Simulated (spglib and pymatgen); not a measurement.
**LaRh₃: a form to analyse**

```yaml
crystal:
  lattice:
    - [2.66063, 1.53611, 8.86211]
    - [-2.66063, 1.53611, 8.86211]
    - [0.00000, -3.07223, 8.86211]
  atoms:
    - { symbol: La, position: [0.86157, 0.86157, 0.86157] }
    - { symbol: La, position: [0.13843, 0.13843, 0.13843] }
    - { symbol: La, position: [0.00000, 0.00000, 0.00000] }
    - { symbol: Rh, position: [0.08243, 0.58011, 0.58011] }
    - { symbol: Rh, position: [0.91757, 0.41989, 0.41989] }
    - { symbol: Rh, position: [0.58011, 0.08243, 0.58011] }
    - { symbol: Rh, position: [0.41989, 0.91757, 0.41989] }
    - { symbol: Rh, position: [0.58011, 0.58011, 0.08243] }
    - { symbol: Rh, position: [0.41989, 0.41989, 0.91757] }
    - { symbol: Rh, position: [0.66761, 0.66761, 0.66761] }
    - { symbol: Rh, position: [0.33239, 0.33239, 0.33239] }
    - { symbol: Rh, position: [0.50000, 0.50000, 0.50000] }
```

**Question.** Give the reciprocal lattice vectors (with 2π) and the volume of the Brillouin zone.

**Answer.** rows in 1/Å:
```
 1.1808   0.6817   0.2363
-1.1808   0.6817   0.2363
 0.0000  -1.3634   0.2363
```

Zone volume 1.141 Å⁻³.

**Question.** Reduce the Γ-centred 6×6×6 Monkhorst–Pack mesh by symmetry and time reversal: how many points are left?

**Answer.** 32 of 216.

The structure is the DFT-relaxed one (GGA, GGA+U or r2SCAN) of Materials Project entry mp-569100. Worked out with spglib and pymatgen to 0.01 Å.
